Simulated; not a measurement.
# Several settings converged on Si2Ru (P4mm, 3 atoms in the cell)

```
CELL_PARAMETERS angstrom
      2.88863     0.00000     0.00000
      0.00000     2.88863     0.00000
      0.00000     0.00000     5.29526
ATOMIC_POSITIONS crystal
  Si 0.50000 0.50000 0.72995
  Si 0.50000 0.50000 0.27949
  Ru 0.00000 0.00000 0.00000
```

Base method: LDA (PW92), default PAW files made with PBE (plane waves).

Base settings: basis.ecutwfc = 420 eV; kpoints.mp_grid.grid = 11 11 6; hamiltonian.xc = lda; hamiltonian.pseudopotentials = {kind: paw} (the program's default PAW files); scf.occupations.method = fermi_dirac; scf.occupations.width = 0.1 eV.

The count of work is k-points × plane waves × bands × iterations; it is no time. 

**The width of Fermi-Dirac smearing**

In this ladder: kpoints.mp_grid.grid = 18 18 10.

Narrow widths need finer meshes than wide ones, so the last steps can hold mesh noise.

Only quantities that move along the ladder and can be compared are tabulated; pressure and forces are left out, as mesh noise rules them at narrow widths.

| scf.occupations.width | free energy less the last step's (meV/atom) | energy extrapolated to zero width less the last step's (meV/atom) |
|---|---|---|
| 1 eV | -702.85 | 91.32 |
| 0.5 eV | -141.77 | 18.35 |
| 0.3 eV | -42.65 | 3.75 |
| 0.2 eV | -15.23 | 0.90 |
| 0.1 eV | 0.00 | 0.00 |

Widest scf.occupations.width that holds the energy extrapolated to zero width within 2 meV/atom of the last step, with all finer ones: 0.2 eV; the step before is off by 3.8 meV/atom.

Widest scf.occupations.width that holds the free energy within 5 meV/atom: not settled: the last two steps still differ by 15 meV/atom, over half the tolerance, so the ladder does not show it.

The extrapolation to zero width removes most of the smearing's effect on the energy.

**The width of Methfessel-Paxton smearing**

In this ladder: kpoints.mp_grid.grid = 18 18 10; scf.occupations.method = methfessel_paxton.

Narrow widths need finer meshes than wide ones, so the last steps can hold mesh noise.

Only quantities that move along the ladder and can be compared are tabulated; pressure and forces are left out, as mesh noise rules them at narrow widths.

```tsv
scf.occupations.width	free energy less the last step's (meV/atom)
1 eV	9.60
0.5 eV	1.47
0.3 eV	0.37
0.2 eV	0.15
0.1 eV	0.03
0.05 eV	0.00
```

Widest scf.occupations.width that holds the free energy within 1 meV/atom of the last step, with all finer ones: 0.3 eV; the step before is off by 1.5 meV/atom.

**The mesh under tetrahedron occupations**

In this ladder: scf.occupations.method = tetrahedron; scf.occupations.width = default.

Only quantities that move along the ladder and can be compared are tabulated.

```tsv
kpoints.mp_grid.grid	free energy less the last step's (meV/atom)	pressure (GPa)	largest difference of a force vector from the last step's (eV/Å)	count of work / last
5 5 3	15.37	-8.44	0.058	0.015
6 6 3	-9.02	-8.94	0.044	0.025
7 7 4	1.57	-9.08	0.054	0.036
9 9 5	1.53	-9.00	0.019	0.054
11 11 6	-0.96	-8.93	0.007	0.10
14 14 8	0.01	-8.98	0.011	0.21
17 17 10	-0.26	-9.09	0.004	0.32
21 21 12	-0.04	-9.09	0.006	0.55
26 26 15	0.00	-9.03	0.000	1.0
```

Coarsest kpoints.mp_grid.grid that holds the pressure within 0.5 GPa of the last step, with all finer ones: 6 6 3, at 0.025 of the last step's count of work; the step before is off by 0.59 GPa.

Coarsest kpoints.mp_grid.grid that holds the free energy within 2 meV/atom of the last step, with all finer ones: 7 7 4, at 0.036 of the last step's count of work; the step before is off by 9.0 meV/atom.

Coarsest kpoints.mp_grid.grid that holds the forces within 0.01 eV/Å: not settled: the last two steps still differ by 0.006 eV/Å, over half the tolerance, so the ladder does not show it.

On the base run: the starting cell comes from a database of computed structures (which also holds hypothetical and non-ambient phases and stackings), without a prior relaxation at this level. Its lattice was rescaled by up to half a per cent. One atom was moved a little off its site on purpose. Spin polarisation is off. In the base run, with a pressure of about -9 GPa the cell is away from its equilibrium volume at this level. The program's pressure includes its estimate of the finite-basis (Pulay) stress.

Left out of this page: 4 runs of the series outside the window shown, repeating another row's setting, or not comparable.

Keys are those of the program.
